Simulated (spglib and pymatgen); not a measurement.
Simulated powder pattern, Cu Kα1, λ = 1.54056 Å (kinematic, ideal powder, no thermal factors, no anomalous dispersion; the 14 strongest lines at most, above 1 %, up to 2θ = 90°):

```csv
2θ (°),I/Imax (%)
10.43,15
28.13,100
31.65,17
33.00,14
33.13,16
35.34,9.7
46.37,13
46.47,13
47.46,16
54.24,18
56.00,14
56.18,16
58.17,12
74.98,6.9
```

Problem. To which candidate does the pattern belong?
A. Li2MoO3, C2/m (No. 12), a = 5.1595 Å, b = 8.4037 Å, c = 5.2241 Å, α = γ = 90.00°, β = 108.24°
B. Bi14MoO24, P1 (No. 1), a = 8.7150 Å, b = 8.7416 Å, c = 10.5462 Å, α = 65.77°, β = 65.74°, γ = 89.74°
C. Bi2MoO6, Pbca (No. 61), a = 5.4029 Å, b = 16.9491 Å, c = 5.4243 Å, α = β = γ = 90.00°
D. V3MoO6, R3, hexagonal axes (No. 146), a = b = 5.2330 Å, c = 14.2819 Å, α = β = 90.00°, γ = 120.00°

Solution. C, Bi2MoO6, Pbca (No. 61), a = 5.4029 Å, b = 16.9491 Å, c = 5.4243 Å, α = β = γ = 90.00°

Other candidates: V3MoO6, DFT-relaxed, Materials Project mp-1216518; Bi14MoO24, DFT-relaxed, Materials Project mp-691119; Li2MoO3, DFT-relaxed, Materials Project mp-35975.

The structure is the DFT-relaxed one (GGA, GGA+U or r2SCAN) of Materials Project entry mp-555748. (spglib and pymatgen; tolerance 0.01 Å.)
